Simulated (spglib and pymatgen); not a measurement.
```
PrCoSi
1.0
    4.04148     0.00000     0.00000
    0.00000     4.04148     0.00000
    0.00000     0.00000     7.10203
Pr Co Si
2 2 2
Direct
  0.00000   0.50000   0.31060
  0.50000   0.00000   0.68940
  0.00000   0.00000   0.00000
  0.50000   0.50000   0.00000
  0.00000   0.50000   0.83966
  0.50000   0.00000   0.16034
```

Task: Compute the reciprocal basis b1, b2, b3 (a_i·b_j = 2π δ_ij).

Result: rows in 1/Å:
```
1.5547  0.0000  0.0000
0.0000  1.5547  0.0000
0.0000  0.0000  0.8847
```

Zone volume 2.138 Å⁻³.

Task: How many irreducible k-points remain of a Γ-centred 8×8×6 mesh, with time reversal?

Result: 60 of 384.

Coordinates from mp-1018892 of the Materials Project (computed, not measured). (spglib and pymatgen; tolerance 0.01 Å.)
